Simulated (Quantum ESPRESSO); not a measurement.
# Si/AlP(110) interfaces: a series in the in-plane cubic lattice constant, part 3 of 10

Aim: how the results for Si/AlP(110) interfaces change with the in-plane cubic lattice constant.

Quantum ESPRESSO 7.5; plane-wave DFT, PBE, GBRV ultrasoft pseudopotentials.

So far. Step 2 (Variable-cell relaxation, 5.43 Å):  The last row is no step: it is a fresh SCF in the final cell with a new plane-wave basis, +0 meV from the row before.

## (5) Variable-cell relaxation, 5.43 Å

System of this step: AlP, held at a = 5.43 Å in the (110) plane. Symmetry: Imm2, No. 44, orthorhombic system. The conventional cell has a = 3.840 Å, b = 3.938 Å, c = 5.430 Å, α = 90.00°, β = 90.00°, γ = 90.00°. Nearest to Al lie 4 P at 2.35 to 2.39 Å. P has 4 Al at 2.35 to 2.39 Å nearest. Farther neighbours are not listed.

File m0.relax.in:

```
&control
  prefix = 'm0.relax'
  outdir = './out'
  pseudo_dir = './pseudo'
  nstep = 70
  forc_conv_thr = 0.0004
  calculation = 'vc-relax'
/
&system
  ibrav = 0
  nat = 4
  ntyp = 2
  ecutwfc = 48
  ecutrho = 240
  occupations = 'smearing'
  smearing = 'fd'
  degauss = 0.002
/
&electrons
  conv_thr = 1e-09
  mixing_beta = 0.4
  electron_maxstep = 120
/
&ions
/
&cell
  cell_dofree = 'z'
  press_conv_thr = 0.4
/
ATOMIC_SPECIES
  Al  26.9815  al_pbe_v1.uspp.F.UPF
  P   30.9738  p_pbe_v1.5.uspp.F.UPF
CELL_PARAMETERS angstrom
  5.43000000000000 0.00000000000000 0.00000000000000
  0.00000000000000 3.83958982184295 0.00000000000000
  0.00000000000000 0.00000000000000 3.93788332128213
ATOMIC_POSITIONS crystal
  Al  0.000000000000 0.000000000000 0.000000000000
  P   0.250000000000 0.500000000000 0.000000000000
  Al  0.500000000000 0.500000000000 0.500000000000
  P   0.750000000000 0.000000000000 0.500000000000
K_POINTS automatic
  3 4 4 0 0 0
```

Launch:

```bash
$ OMP_NUM_THREADS=1 mpirun -n 4 pw.x -nk 2 -in m0.relax.in > m0.relax.out
```

What it wrote:

```text
[banner, memory and clock lines left out]
Program PWSCF v.7.5 starts

          URL

     Found identity + ( -0.5000 -0.5000 -0.5000) symmetry
     This is a supercell, fractional translations are disabled
     Message from routine setup:
     using ibrav=0 with symmetry is DISCOURAGED, use correct ibrav instead

     bravais-lattice index     =            0
     lattice parameter (alat)  =      10.2612  a.u.
     unit-cell volume          =     554.0438 (a.u.)^3
     number of atoms/cell      =            4
     number of atomic types    =            2
     number of electrons       =        16.00
     number of Kohn-Sham states=           12
     kinetic-energy cutoff     =      48.0000  Ry
     charge density cutoff     =     240.0000  Ry
     scf convergence threshold =      1.0E-09
     mixing beta               =       0.4000
     number of iterations used =            8  plain     mixing
     energy convergence thresh.=      1.0E-04
     force convergence thresh. =      4.0E-04
     press convergence thresh. =      4.0E-01
     Exchange-correlation=  SLA  PW   PBX  PBC
                           (   1   4   3   4   0   0   0)
     nstep                     =           70

     celldm(1)=  10.261213  celldm(2)=   0.000000  celldm(3)=   0.000000
     celldm(4)=   0.000000  celldm(5)=   0.000000  celldm(6)=   0.000000

     crystal axes: (cart. coord. in units of alat)
               a(1) = (   1.000000   0.000000   0.000000 )
               a(2) = (   0.000000   0.707107   0.000000 )
               a(3) = (   0.000000   0.000000   0.725209 )

     reciprocal axes: (cart. coord. in units 2 pi/alat)
               b(1) = (  1.000000  0.000000  0.000000 )
               b(2) = (  0.000000  1.414214  0.000000 )
               b(3) = (  0.000000  0.000000  1.378913 )

     PseudoPot. # 1 for Al read from file:
     ./pseudo/al_pbe_v1.uspp.F.UPF
     Pseudo is Ultrasoft + core correction, Zval =  3.0
     Generated by new atomic code, or converted to UPF format
     Using radial grid of  893 points,  3 beta functions with:
                l(1) =   0
                l(2) =   1
                l(3) =   2
     Q(r) pseudized with  8 coefficients,  rinner =    0.900   0.900   0.900
                                                       0.900   0.900

     PseudoPot. # 2 for P  read from file:
     ./pseudo/p_pbe_v1.5.uspp.F.UPF
     Pseudo is Ultrasoft + core correction, Zval =  5.0
     Generated by new atomic code, or converted to UPF format
     Using radial grid of  903 points,  6 beta functions with:
                l(1) =   0
                l(2) =   0
                l(3) =   1
                l(4) =   1
                l(5) =   2
                l(6) =   2
     Q(r) pseudized with  8 coefficients,  rinner =    1.300   1.300   1.300
                                                       1.300   1.300

     atomic species   valence    mass     pseudopotential
     Al                3.00    26.98150     Al( 1.00)
     P                 5.00    30.97380     P ( 1.00)

      4 Sym. Ops. (no inversion) found

   Cartesian axes

     site n.     atom                  positions (alat units)
         1        Al     tau(   1) = (   0.0000000   0.0000000   0.0000000  )
         2        P      tau(   2) = (   0.2500000   0.3535534   0.0000000  )
         3        Al     tau(   3) = (   0.5000000   0.3535534   0.3626044  )
         4        P      tau(   4) = (   0.7500000   0.0000000   0.3626044  )

     number of k points=    18  Fermi-Dirac smearing, width (Ry)=  0.0020
                       cart. coord. in units 2pi/alat
        k(    1) = (   0.0000000   0.0000000   0.0000000), wk =   0.0416667
        k(    2) = (   0.0000000   0.0000000   0.3447283), wk =   0.0833333
        k(    3) = (   0.0000000   0.0000000  -0.6894567), wk =   0.0416667
        k(    4) = (   0.0000000   0.3535534   0.0000000), wk =   0.0833333
        k(    5) = (   0.0000000   0.3535534   0.3447283), wk =   0.1666667
        k(    6) = (   0.0000000   0.3535534  -0.6894567), wk =   0.0833333
        k(    7) = (   0.0000000  -0.7071068   0.0000000), wk =   0.0416667
        k(    8) = (   0.0000000  -0.7071068   0.3447283), wk =   0.0833333
        k(    9) = (   0.0000000  -0.7071068  -0.6894567), wk =   0.0416667
        k(   10) = (   0.3333333   0.0000000   0.0000000), wk =   0.0833333
        k(   11) = (   0.3333333   0.0000000   0.3447283), wk =   0.1666667
        k(   12) = (   0.3333333   0.0000000  -0.6894567), wk =   0.0833333
        k(   13) = (   0.3333333   0.3535534   0.0000000), wk =   0.1666667
        k(   14) = (   0.3333333   0.3535534   0.3447283), wk =   0.3333333
        k(   15) = (   0.3333333   0.3535534  -0.6894567), wk =   0.1666667
        k(   16) = (   0.3333333  -0.7071068   0.0000000), wk =   0.0833333
        k(   17) = (   0.3333333  -0.7071068   0.3447283), wk =   0.1666667
        k(   18) = (   0.3333333  -0.7071068  -0.6894567), wk =   0.0833333

     Dense  grid:    34745 G-vectors     FFT dimensions: (  54,  36,  40)

     Smooth grid:    24845 G-vectors     FFT dimensions: (  45,  36,  36)

     Initial potential from superposition of free atoms

     starting charge      15.9947, renormalised to      16.0000
     Starting wfcs are   16 randomized atomic wfcs

     per-process dynamical memory:    23.1 Mb

     Self-consistent Calculation

     iteration #  1     ecut=    48.00 Ry     beta= 0.40
     Davidson diagonalization with overlap
     ethr =  1.00E-02,  avg # of iterations =  3.4

     total energy              =     -44.61262866 Ry
     estimated scf accuracy    <       0.18708746 Ry

     iteration #  2     ecut=    48.00 Ry     beta= 0.40
     Davidson diagonalization with overlap
     ethr =  1.17E-03,  avg # of iterations =  1.8

     total energy              =     -44.62719868 Ry
     estimated scf accuracy    <       0.02786410 Ry

     iteration #  3     ecut=    48.00 Ry     beta= 0.40
     Davidson diagonalization with overlap
     ethr =  1.74E-04,  avg # of iterations =  3.3

     total energy              =     -44.62930147 Ry
     estimated scf accuracy    <       0.00436466 Ry

     iteration #  4     ecut=    48.00 Ry     beta= 0.40
     Davidson diagonalization with overlap
     ethr =  2.73E-05,  avg # of iterations =  3.7

     total energy              =     -44.62958763 Ry
     estimated scf accuracy    <       0.00002816 Ry

     iteration #  5     ecut=    48.00 Ry     beta= 0.40
     Davidson diagonalization with overlap
     c_bands:  1 eigenvalues not converged
     ethr =  1.76E-07,  avg # of iterations =  8.1

[...]
c_bands:  1 eigenvalues not converged
     c_bands:  2 eigenvalues not converged
     ethr =  1.00E-06,  avg # of iterations = 18.6

     total energy              =     -44.61578960 Ry
     estimated scf accuracy    <       0.19160812 Ry

     iteration #  2     ecut=    48.00 Ry     beta= 0.40
     Davidson diagonalization with overlap
     ethr =  1.20E-03,  avg # of iterations =  1.1

     total energy              =     -44.62779639 Ry
     estimated scf accuracy    <       0.02626772 Ry

     iteration #  3     ecut=    48.00 Ry     beta= 0.40
     Davidson diagonalization with overlap
     ethr =  1.64E-04,  avg # of iterations =  1.7

     total energy              =     -44.62974311 Ry
     estimated scf accuracy    <       0.00415894 Ry

     iteration #  4     ecut=    48.00 Ry     beta= 0.40
     Davidson diagonalization with overlap
     ethr =  2.60E-05,  avg # of iterations =  2.3

     total energy              =     -44.62995287 Ry
     estimated scf accuracy    <       0.00001633 Ry

     iteration #  5     ecut=    48.00 Ry     beta= 0.40
     Davidson diagonalization with overlap
     c_bands:  1 eigenvalues not converged
     ethr =  1.02E-07,  avg # of iterations =  6.1

     total energy              =     -44.62998002 Ry
     estimated scf accuracy    <       0.00000678 Ry

     iteration #  6     ecut=    48.00 Ry     beta= 0.40
     Davidson diagonalization with overlap
     ethr =  4.24E-08,  avg # of iterations =  4.6

     total energy              =     -44.62997966 Ry
     estimated scf accuracy    <       0.00001181 Ry

     iteration #  7     ecut=    48.00 Ry     beta= 0.40
     Davidson diagonalization with overlap
     ethr =  4.24E-08,  avg # of iterations =  1.6

     total energy              =     -44.62998046 Ry
     estimated scf accuracy    <       0.00000007 Ry

     iteration #  8     ecut=    48.00 Ry     beta= 0.40
     Davidson diagonalization with overlap
     ethr =  4.57E-10,  avg # of iterations =  5.4

     total energy              =     -44.62998067 Ry
     estimated scf accuracy    <       0.00000004 Ry

     iteration #  9     ecut=    48.00 Ry     beta= 0.40
     Davidson diagonalization with overlap
     ethr =  2.52E-10,  avg # of iterations =  1.0

     total energy              =     -44.62998066 Ry
     estimated scf accuracy    <       0.00000002 Ry

     iteration # 10     ecut=    48.00 Ry     beta= 0.40
     Davidson diagonalization with overlap
     ethr =  9.59E-11,  avg # of iterations =  2.0

     total energy              =     -44.62998066 Ry
     estimated scf accuracy    <          2.5E-09 Ry

     iteration # 11     ecut=    48.00 Ry     beta= 0.40
     Davidson diagonalization with overlap
     ethr =  1.59E-11,  avg # of iterations =  2.3

     total energy              =     -44.62998066 Ry
     estimated scf accuracy    <          1.6E-10 Ry

     iteration # 12     ecut=    48.00 Ry     beta= 0.40
     Davidson diagonalization with overlap
     ethr =  1.03E-12,  avg # of iterations =  4.2

     total energy              =     -44.62998066 Ry
     estimated scf accuracy    <          6.9E-11 Ry

     iteration # 13     ecut=    48.00 Ry     beta= 0.40
     Davidson diagonalization with overlap
     ethr =  4.33E-13,  avg # of iterations =  2.2

     End of self-consistent calculation

          k = 0.0000 0.0000 0.0000 (  3083 PWs)   bands (ev):

    -6.5353  -4.1808  -0.3009   2.6421   2.9352   4.8347   4.9833   5.0326
     6.4617   7.3701   8.1124   9.3295

          k = 0.0000 0.0000 0.3449 (  3088 PWs)   bands (ev):

    -6.1043  -4.2526  -0.0592   1.5028   2.7116   3.2902   3.9344   4.8608
     7.4717   9.2664   9.6971   9.7097

          k = 0.0000 0.0000-0.6899 (  3108 PWs)   bands (ev):

    -5.0350  -5.0350   0.6139   0.6139   2.1440   2.1440   4.1514   4.1514
     8.7523   8.7523  11.1589  11.1590

          k = 0.0000 0.3536 0.0000 (  3096 PWs)   bands (ev):

    -6.0770  -4.1984  -0.0234   1.5861   2.8192   3.0259   4.0114   4.6836
     7.1740   8.9194   9.6505   9.7739

          k = 0.0000 0.3536 0.3449 (  3106 PWs)   bands (ev):

    -5.6631  -4.1547   0.0316   1.7942   2.0340   2.1440   3.6704   3.6907
     7.8116   9.0106   9.2149  10.7119

          k = 0.0000 0.3536-0.6899 (  3120 PWs)   bands (ev):

    -4.6874  -4.6874   0.3492   0.3492   2.4734   2.4734   2.9692   2.9692
     7.9958   7.9958   8.9119   8.9119

          k = 0.0000-0.7071 0.0000 (  3100 PWs)   bands (ev):

    -4.9497  -4.9497   0.6362   0.6362   2.1935   2.1935   3.9535   3.9535
     8.5048   8.5048  10.9605  10.9646

          k = 0.0000-0.7071 0.3449 (  3134 PWs)   bands (ev):

    -4.6349  -4.6349   0.3171   0.3171   2.4962   2.4962   2.9565   2.9565
     7.9222   7.9222   8.8101   8.8101

          k = 0.0000-0.7071-0.6899 (  3128 PWs)   bands (ev):

    -4.2234  -4.2234  -0.3819  -0.3819   2.8700   2.8700   2.8735   2.8735
     6.5607   6.5607   7.4433   7.4433

          k = 0.3333 0.0000 0.0000 (  3104 PWs)   bands (ev):

    -6.1268  -5.0423   0.9761   3.0299   3.2738   3.3123   4.0506   4.2951
     7.0978   8.1209   8.4599   9.5866

          k = 0.3333 0.0000 0.3449 (  3095 PWs)   bands (ev):

    -5.7398  -4.8419   0.1448   1.3012   2.7860   3.6128   4.3828   4.4832
     8.0710   8.3072   9.8847  10.0922

          k = 0.3333 0.0000-0.6899 (  3086 PWs)   bands (ev):

    -4.9423  -4.9423  -0.3863  -0.3863   3.7405   3.7405   4.2111   4.2111
     8.2535   8.2535   9.7396   9.7400

          k = 0.3333 0.3536 0.0000 (  3120 PWs)   bands (ev):

    -5.7108  -4.8032   0.2510   1.4321   2.7856   3.3602   4.1690   4.4530
     7.8065   8.1208  10.0037  10.0957

          k = 0.3333 0.3536 0.3449 (  3102 PWs)   bands (ev):

    -5.3396  -4.5909   0.2315   1.1332   1.6973   2.7233   3.5659   4.1676
     8.6197   9.2764   9.8190  10.4951

          k = 0.3333 0.3536-0.6899 (  3110 PWs)   bands (ev):

    -4.6123  -4.6123  -0.0986  -0.0986   2.3116   2.3116   3.5098   3.5098
     8.0641   8.0641  10.5897  10.5897

          k = 0.3333-0.7071 0.0000 (  3104 PWs)   bands (ev):

    -4.8582  -4.8582  -0.3296  -0.3296   3.7201   3.7201   4.0157   4.0157
     7.9952   7.9952   9.7054   9.7056

          k = 0.3333-0.7071 0.3449 (  3118 PWs)   bands (ev):

    -4.5613  -4.5613  -0.0828  -0.0828   2.2701   2.2701   3.4620   3.4620
     8.0277   8.0277  10.4603  10.4603

          k = 0.3333-0.7071-0.6899 (  3120 PWs)   bands (ev):

    -4.1841  -4.1841  -0.1139  -0.1139   2.0580   2.0580   2.2889   2.2889
     8.3285   8.3285   9.2974   9.2974

     the Fermi energy is     5.7316 ev

!    total energy              =     -44.62998066 Ry
     estimated scf accuracy    <          8.0E-12 Ry
     smearing contrib. (-TS)   =      -0.00000000 Ry
     internal energy E=F+TS    =     -44.62998066 Ry

     The total energy is F=E-TS. E is the sum of the following terms:
     one-electron contribution =       6.89757120 Ry
     hartree contribution      =       3.74457537 Ry
     xc contribution           =     -20.48512096 Ry
     ewald contribution        =     -34.78700628 Ry

     convergence has been achieved in  13 iterations

     Forces acting on atoms (cartesian axes, Ry/au):

     atom    1 type  1   force =     0.00006435    0.00000000    0.00000000
     atom    2 type  2   force =    -0.00006436    0.00000000    0.00000000
     atom    3 type  1   force =     0.00006433    0.00000000    0.00000000
     atom    4 type  2   force =    -0.00006432    0.00000000    0.00000000

     Total force =     0.000129     Total SCF correction =     0.000000

     Computing stress (Cartesian axis) and pressure

          total   stress  (Ry/bohr**3)                   (kbar)     P=       15.43
   0.00010347   0.00000000   0.00000000           15.22        0.00        0.00
   0.00000000   0.00021033   0.00000000            0.00       30.94        0.00
   0.00000000   0.00000000   0.00000078            0.00        0.00        0.11

     XML data file, charge density, pseudopotentials, collected wavefunctions

                                        0.00s GPU  (    2279 calls)
```

Run time: 23 s. Hardware: 4 MPI ranks of Arm Neoverse V2, shared host; peak memory 0.33 GiB.

Relaxation path:

```tsv
step	energy less that of the first step (eV)	largest force (eV/Å)	volume (Å³)
1	0.0000	0.2076	82.10
2	-0.0030	0.1137	82.00
3	-0.0042	0.0136	81.94
4	-0.0043	0.0040	81.96
5	-0.0043	0.0002	82.00
6	-0.0043	0.0017	82.05
7	-0.0043	0.0017	82.05
```

```tsv
cell as run	before	after	change
a (Å)	5.430	5.430	+0.0 %
b (Å)	3.840	3.840	+0.0 %
c (Å)	3.938	3.935	-0.1 %
volume (Å³/atom)	20.53	20.51	-0.1 %
```

The atoms that moved most (Å, as changes of fractional coordinates times the final cell):

```tsv
atom	dx	dy	dz	length
P2	0.010	0.000	0.000	0.010
Al1	-0.010	0.000	0.000	0.010
Al3	-0.010	0.000	0.000	0.010
P4	0.010	0.000	0.000	0.010
```

 The last row is no step: it is a fresh SCF in the final cell with a new plane-wave basis, +0 meV from the row before.

Numbers from this step:

| Quantity | Value |
| --- | --- |
| free energy | -607.2218 eV |
| Fermi energy | 5.732 eV |

(Continued in part 4 of 10.)

[Logs are printed without paths, hosts, clocks, repeated set-up lines and the standing remarks that a program may print on its own settings, such as how far it seeks lower states.]

[Hosts, paths, dates, database ids (printed as entryN), source tags and the programs' standing remarks are cut or masked in the printed files.]

[Maps of the electrostatic potential energy from the unnamed code leave out the sawtooth potential of an applied field or a dipole correction, so their vacuum need not be flat; planar profiles and work functions include it.]
